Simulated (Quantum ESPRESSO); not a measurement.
Field gradients of MgZnS₂ from PBE PAW (JTH datasets; density from pw.x of a modified build of Quantum ESPRESSO, gradients reconstructed from it by a script), 20 Ha, k-mesh 7×7×4 through Γ:

```xyz
4
Lattice="3.9407 0.0000 0.0000 -1.9704 3.4128 0.0000 0.0000 0.0000 6.4261" Properties=species:S:1:pos:R:3 pbc="T T T"
Mg     0.0000     2.2752    -0.0091
Zn     1.9704     1.1376     3.2153
S      0.0000     2.2752     2.4700
S      1.9704     1.1376     5.5695
```
The cell was made here from a computed Materials Project entry: one of 2 Zn replaced by Mg, cell and atoms relaxed (PBE without dispersion, pw.x of Quantum ESPRESSO, symmetry kept). The parent is ZnS in P6₃mc. The swapped cell is a model, not a known phase. Stability against distortions was not tested.

Vzz is the sum of three terms, each taken along its main axis: the smooth valence density, the ions (nucleus and frozen core) with the augmentation charges of all other spheres, and the all-electron minus smooth density in the atom's own sphere. The split hangs on the datasets.  Cores are frozen. Against all-electron runs on small test molecules, this scheme's |Vzz| missed by +4 % on Zn, −3 % on S.

```tsv
site	smooth valence density	ions and other spheres	own sphere	Vzz (a.u.)
Zn (atom 2)	0.011	-0.013	…	…
S1 (atom 3)	-0.003	-0.034	…	…
S2 (atom 4)	0.000	0.038	…	…
```

Problem. What belongs in the gaps?

Solution. 
- Zn (atom 2), own sphere: -0.054
- Zn (atom 2), Vzz (a.u.): -0.055
- S1 (atom 3), own sphere: -0.419
- S1 (atom 3), Vzz (a.u.): -0.457
- S2 (atom 4), own sphere: 0.418
- S2 (atom 4), Vzz (a.u.): 0.455
